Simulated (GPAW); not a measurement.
## Several settings converged on Te (C2, 3 atoms in the cell)

```yaml
crystal:
  lattice:
    - [2.21885, -3.84316, 0.00000]
    - [2.21885, 3.84316, 0.00000]
    - [0.00000, 0.00000, 5.90035]
  atoms:
    - { symbol: Te, position: [0.00000, 0.26300, 0.66667] }
    - { symbol: Te, position: [0.74827, 0.74827, 0.00000] }
    - { symbol: Te, position: [0.26300, 0.00000, 0.33333] }
```

Base method: LDA (Perdew-Wang 92), LCAO dzp, GPAW PAW datasets LDA (gpaw-data 1.0.1) (GPAW).

Base settings: mode = lcao; h = 0.18 Å; basis = dzp; xc = LDA; kpts = 3 3 2; mesh shift (steps) = 0 0 0; occupations.name = fermi-dirac; occupations.width = 0.02 eV; convergence.forces = 0.001 eV/Å; symmetry.symmorphic = false.

Core times come from one kind of shared machine, to one figure; runs under 30 s give none.

**The k-point mesh at a smearing width of 0.05 eV**

In this ladder: occupations.width = 0.05 eV.

The second cell is the first with its lattice scaled by 0.98.

```tsv
kpts	free energy less the last step's (meV/atom)	energy of the compressed cell less the first (meV/atom)	largest difference of a force vector from the last step's (eV/Å)	core time / last (rough)
3 3 2	57.90	31.11	0.270	–
5 5 3	2.75	26.49	0.018	0.3
7 7 4	-0.29	25.72	0.010	0.7
8 8 5	0.00	25.75	0.000	1
```

Coarsest kpts that holds the energy of the compressed cell less the first within 0.2 meV/atom of the last step, with all finer ones: 7 7 4; the step before is off by 0.75 meV/atom.

Coarsest kpts that holds the forces within 0.02 eV/Å: not settled: the last two steps still differ by 0.010 eV/Å, over half the tolerance, so the ladder does not show it.

Coarsest kpts that holds the free energy within 2 meV/atom of the last step, with all finer ones: 7 7 4; the step before is off by 2.8 meV/atom.

The energy difference between the two cells stays within 1 meV/atom of the last step's from 5 5 3 on, the total only from 7 7 4 on: much of the error is common to both cells and cancels.

**The width of Methfessel-Paxton smearing**

In this ladder: kpts = 5 5 4; occupations.name = methfessel-paxton; occupations.order = 1.

| occupations.width | free energy less the last step's (meV/atom) | largest difference of a force vector from the last step's (eV/Å) |
|---|---|---|
| 0.3 eV | 1.72 | 0.015 |
| 0.1 eV | 0.12 | 0.000 |
| 0.02 eV | 0.00 | 0.000 |
| 0.01 eV | 0.00 | 0.000 |

Widest occupations.width that holds the forces within 0.01 eV/Å of the last step, with all finer ones: 0.1 eV; the step before is off by 0.015 eV/Å.

Widest occupations.width that holds the free energy within 1 meV/atom of the last step, with all finer ones: 0.1 eV; the step before is off by 1.7 meV/atom.

**The setting conv density**

In this ladder: convergence.forces = default. Moved along: convergence.energy, convergence.eigenstates.

The mesh stays at the base's, so the ladder's end is converged at best in this setting alone.

```tsv
convergence.density	largest difference of a force vector from the last step's (eV/Å)
0.001 e/electron	0.089
0.0001 e/electron	0.006
1e-06 e/electron	0.000
1e-07 e/electron	0.000
```

Coarsest convergence.density that holds the forces within 0.005 eV/Å of the last step, with all finer ones: 1e-06 e/electron; the step before is off by 0.006 eV/Å.

On the base run: the starting cell has typed, rounded lattice constants, without a prior relaxation at this level. Its lattice was rescaled by up to half a per cent. One atom was moved a little off its site on purpose. Values carry the incompleteness of an atom-centred basis.
